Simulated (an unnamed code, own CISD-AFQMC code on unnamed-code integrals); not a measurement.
CH4B, SMILES `[BH-]C` (singlet; the order of the spin states depends on the level) (charge -1, multiplicity 1). This singlet lies 0.25 eV below the relaxed triplet at the level frozen-core CCSD(T)/aug-cc-pVTZ // PBE0-D3(BJ)/def2-TZVPD (unnamed code); other levels give the other order.

Z-matrix (Å, degrees):
```
C
H 1 1.0930
H 1 1.1085 2 107.78
H 1 1.1085 2 107.72 3 113.52
B 1 1.5975 2 117.11 4 122.94
H 5 1.2397 1 105.15 2 179.73
```
Charge -1, spin multiplicity 1.

Frozen-core correlation energies in aug-cc-pVDZ at a geometry from PBE0-D3(BJ)/def2-TZVPD, on an HF energy of -64.76309 Ha (<S^2> = 0.00, restricted and unstable towards unrestricted orbitals). Wave-function levels are from the unnamed code, the walk from an own CISD-AFQMC code on the unnamed code integrals (time step 0.005/Ha, trial state from CCSD amplitudes, largest double 0.06).

```tsv
level	correlation energy (mHa)
MP2	-256.4
CCSD	-293.0
CCSD(T)	-303.4
```

What correlation energy does phaseless AFQMC give, and where does it lie among these levels?

-304.3 ± 0.3 mHa (one standard error). AFQMC minus each level: MP2 -48.0 mHa, CCSD -11.4 mHa, CCSD(T) -1.0 mHa.
